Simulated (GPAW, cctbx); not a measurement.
## Bonding in Sc3PbC as X-rays see it

Question: by how much does bonding change the X-ray structure factors of Sc3PbC, how firmly does DFT give the change, and what does a routine refinement make of it?

The structure was built from the perovskite structure type, with a starting volume within about 10 % of a database entry's, and then relaxed; it need not be the stable form. All numbers below are calculated.

## 1. Relax the structure

The density hangs on the geometry, so cell and atoms are relaxed first, with the symmetry held. The cutoff is set higher than for the density because stress converges slowly with plane waves.

Settings: GPAW 26.7.0, PBE, 670 eV, 4×4×4 k-points, Fermi–Dirac width 0.1 eV, BFGS to 0.03 eV/Å.

```text
cell
1.0
     4.701109819    0.000000000    0.000000000
     0.000000000    4.701109819    0.000000000
     0.000000000    0.000000000    4.701109819
Pb C Sc
1 1 3
Direct
0.000000000 0.000000000 0.000000000
0.500000000 0.500000000 0.500000000
0.000000000 0.500000000 0.500000000
0.500000000 0.000000000 0.500000000
0.500000000 0.500000000 0.000000000
```

```console
$ OMP_NUM_THREADS=1 mpirun -n 4 gpaw python run.py > gpaw.log
```

```text
BFGS:    0      -30.360292        0.969364
BFGS:    1      -30.398733        0.891700
BFGS:    2      -30.592985        0.052510
BFGS:    3      -30.593656        0.005277
cell  4.5571 4.5571 4.5571  90.00 90.00 90.00
volume 94.641 A^3, largest force 0.000 eV/A, largest stress 0.04 GPa
```

After 3 steps the volume has changed by -8.9 % and the energy by -0.233 eV; the largest stress left is 0.04 GPa. It took 47 s on 4 cores of Arm Neoverse V1 (shared host), peak memory 0.87 GiB.

Relaxed structure: Pm-3m (no. 221), a = 4.5571 Å, b = 4.5571 Å, c = 4.5571 Å, α = 90.00°, β = 90.00°, γ = 90.00°.

```
atom  mult.    x    y    z
 Pb1      1    0    0    0
 Sc1      3    0  1/2  1/2
  C1      1  1/2  1/2  1/2
```

## 2. The all-electron density

X-rays see the whole electron density, so the PAW density is rebuilt with its core regions. Subtracting spherical free atoms from the same code cancels the cores and leaves the deformation density Δρ, the part due to bonding.

Settings: PBE, 550 eV, 5×5×5 k-points, Fermi–Dirac width 0.1 eV; primitive cell of 5 atoms.

```console
$ OMP_NUM_THREADS=1 mpirun -n 4 gpaw python run.py > gpaw.log
```

```text
|iter:   1|       0s |  -34.733085 | +0.50 |       |
|iter:   2|       0s |  -33.368931 | -0.37 | -1.11 |
|iter:   3|       1s |  -30.577008 | +0.31 | -1.16 |
...
|iter:  14|       7s |  -30.537919c| -6.67 | -6.45c|
|iter:  15|       8s |  -30.537919c| -7.07 | -6.94c|
|iter:  16|       8s |  -30.537919c| -7.67c| -6.94c|
```

```text
grid (50, 50, 50)  electrons 151.000  moved by bonding 1.066 e
deformation density beyond 0.5 A of the nuclei: max 0.096, min -0.049 e/A^3
atom        x       y       z   Voronoi charge  moment
Pb1    0.0000  0.0000  0.0000     -0.082       0.00
Sc2    0.0000  0.5000  0.5000      0.248       0.00
Sc3    0.5000  0.0000  0.5000      0.248       0.00
Sc4    0.5000  0.5000  0.0000      0.248       0.00
C 5    0.5000  0.5000  0.5000     -0.661       0.00
mean inner potential of superposed free atoms 21.347 V
total magnetic moment 0.000 muB
```

Deformation density in a plane through the shortest contact of the Sc atom at the origin, in 0.01 e/Å³ (clipped at ±99); x from -1.6 to 3.9 Å, y from 2.4 down to -2.4 Å:

```text
  0   2   1  -3  -5  -4  -2   2   2   0  -1  -1   0   1   2  -1
  0   1   2   2   2   2   2   2   1  -1  -2  -2  -1   0   2   2
  0   1   1   1   1   1   1   1   0   0  -1  -1   0   0   1   1
  3   1  -1  -1  -1  -1  -1   0   2   3   4   5   4   2   0  -1
  7   3  -1  -3  -1  -1  -3   0   4   8   9   9   8   5   1  -3
  9   6   0   1   .  -3   1   1   7   9   5   .   8   8   3   0
  9   8   3   5   .   .   6   3   9   8   .   .   6   9   4   5
  9   6   0   1   .  -3   1   1   7   9   5   .   8   8   3   0
  7   3  -1  -3  -1  -1  -3   0   4   8   9   9   8   5   1  -3
  3   1  -1  -1  -1  -1  -1   0   2   3   4   5   4   2   0  -1
  0   1   1   1   1   1   1   1   0   0  -1  -1   0   0   1   1
  0   1   2   2   2   2   2   2   1  -1  -2  -2  -1   0   2   2
  0   2   1  -3  -5  -4  -2   2   2   0  -1  -1   0   1   2  -1
```

Atoms in or within 0.15 Å of the plane: Sc (0.0, 0.0), C (2.3, 0.0) Å. Dots mark points within about 0.45 Å of a nucleus; large values next to them are atomic features.

C gains most (-0.66 e) and Sc loses most (+0.25 e), as electronegativity suggests. Such charges fall far short of formal ones, since overlapping free atoms already put density on their neighbours. Along the shortest contact from the Sc atom at the map's origin, Sc–C at 2.28 Å, Δρ is +0.06 e/Å³ at the midpoint and highest, +0.10, 1.51 Å from Sc (points within 0.5 Å of a nucleus left out): little sits at the middle, as in a polar contact, whose build-up shifts to the more electronegative atom. At the midpoints of other shortest contacts it is +0.01 (Pb–Sc, 3.22 Å) and -0.01 (Sc–Sc, 3.22 Å) e/Å³. Point values carry grid noise of about 0.01 e/Å³. The run needed 16 iterations, 15 s.

## 3. Structure factors

The Fourier components of Δρ, added to those of the free atoms, give the static X-ray structure factors; the Mott–Bethe relation turns them into the Fourier components V of the potential that fast electrons feel.

```text
static structure factors of the conventional cell: F in electrons, V (Mott-Bethe) in volts
   h  k  l      d  |F| table  |F| free   |F| DFT   change   |V| free  |V| DFT  change %
   0  1  0  4.5571    53.908    53.819    53.381   -0.438     1.188    1.629     37.1
   0  1  1  3.2224    60.963    60.921    61.373    0.452     3.057    2.830     -7.4
   1  1  1  2.6310   112.928   112.799   112.317   -0.482     8.784    8.946      1.8
   0  2  0  2.2785   114.992   114.890   114.818   -0.072     9.080    9.098      0.2
   0  2  1  2.0380    49.034    49.029    48.872   -0.157     1.201    1.233      2.6
   1  2  1  1.8604    53.601    53.609    53.458   -0.151     2.245    2.270      1.1
   0  2  2  1.6112    99.879    99.881    99.899    0.017     6.427    6.425     -0.0
   1  2  2  1.5190    45.579    45.553    45.649    0.097     1.056    1.045     -1.0
   0  3  0  1.5190    45.579    45.553    45.629    0.076     1.056    1.047     -0.8
   0  3  1  1.4411    49.222    49.204    49.180   -0.024     1.790    1.792      0.1
   1  3  1  1.3740    87.926    87.943    88.022    0.079     4.668    4.661     -0.2
   2  2  2  1.3155    89.976    90.017    90.014   -0.002     5.111    5.112      0.0
   0  3  2  1.2639    42.833    42.781    42.837    0.055     0.945    0.941     -0.5
   1  3  2  1.2179    46.037    45.999    46.011    0.013     1.509    1.508     -0.1
```

The largest X-ray change is -0.48 e on 111, 0.4 % of |F|. For electrons V goes as (Z − F)/g², so a change of F counts against Z − F, which is small at low angle and wherever the atoms' terms cancel: |V| of 010 moves by +37.1 % (1.19 to 1.63 V) against -0.8 % in |F|. The tabulated Hartree–Fock atoms differ from the free DFT atoms by up to 0.13 e, so the choice of reference atom matters too.

## 4. How cheap can the run be?

Cutoff and k-mesh: one is changed at a time, to find what the result needs.

```csv
run,ΔF 111 (e),ΔF 011 (e),ΔF 010 (e),q(C) (e),moved (e),time
550 eV 5×5×5,-0.482,+0.452,-0.438,-0.661,1.066,15 s
250 eV 5×5×5,-0.455,+0.418,-0.420,-0.627,1.125,9.3 s
350 eV 5×5×5,-0.480,+0.446,-0.435,-0.655,1.064,10 s
750 eV 5×5×5,-0.482,+0.452,-0.438,-0.659,1.058,21 s
550 eV 2×2×2,-0.392,+0.444,-0.477,-0.651,1.055,10 s
550 eV 3×3×3,-0.478,+0.445,-0.440,-0.657,1.051,9.9 s
```

Within 0.01 e of the base on all three: 550 eV 3×3×3, 350 eV 5×5×5 and 750 eV 5×5×5. The largest error, 0.090 e, comes with 550 eV 2×2×2. Times are from shared hosts.

## 5. Refining ordinary atoms against data with bonding

Routine crystallography fits spherical atoms. To see the bias, intensities are simulated from tabulated atoms plus the DFT change ΔF, so that bonding alone can misfit (3190 reflections of the full sphere, merged to the counts below, to 0.5 Å, 1 % proportional noise plus counting noise, assumed isotropic U as listed, Δρ smeared by the mean U) and refined with cctbx over different ranges.

| range | data | R1 | GooF | U Pb1 (true 0.0067) | U Sc1 (true 0.0111) | U C1 (true 0.0154) | largest shift (Å) | Δρ max, min (e/Å³) |
| --- | --- | --- | --- | --- | --- | --- | --- | --- |
| all data | 113 | 0.0020 | 1.14 | 0.0067 | 0.0111 | 0.0155 | 0.0000 | 0.18, -0.17 |
| low resolution, d > 0.84 | 32 | 0.0022 | 1.50 | 0.0066 | 0.0112 | 0.0147 | 0.0000 | 0.10, -0.08 |
| high order, d < 0.75 | 72 | 0.0016 | 0.93 | 0.0067 | 0.0111 | 0.0155 | 0.0000 | 0.11, -0.08 |
| occupancies free, d > 0.7 | 49 | 0.0020 | 1.33 | 0.0067 | 0.0111 | 0.0169 | 0.0000 | 0.11, -0.10 |

With all data GooF is 1.14, diluted by the many high-angle data; the misfit shows at low resolution; the top residual peak, near noise level, lies 1.43 Å from C and 1.86 Å from Sc. No U is off by more than 3 s.u. at low resolution. Symmetry fixes every coordinate, so the shifts are zero by construction. With Pb1 held at 1 and the scale free, the other occupancies refine to Sc1 1.001(0.003) and C1 1.038(0.017), within three s.u. of full.

## 6. Answer

Bonding moves 1.07 e in the primitive cell of Sc3PbC and changes the structure factors of the conventional cell in the table above by at most 0.48 e (111, 0.4 %), and among reflections above 2 % of the strongest by up to 0.8 % (010). The shortest bond, Sc–C, has Δρ = +0.06 e/Å³ at its midpoint, low for a shared bond; with the charge transfer this is a polar contact. Within 0.01 e of the base on all three: 550 eV 3×3×3, 350 eV 5×5×5 and 750 eV 5×5×5. The largest error, 0.090 e, comes with 550 eV 2×2×2. With all data GooF is 1.14, diluted by the many high-angle data. Limits: static density, frozen cores, no spin–orbit coupling.

[Outputs are excerpts: Python notices, other lines and further rows are left out; steps that failed or that the build refused (PBEsol, TPSS) are not shown.]

[Logs are printed without paths, hosts, clocks, repeated set-up lines and the standing remarks that a program may print on its own settings, such as how far it seeks lower states.]
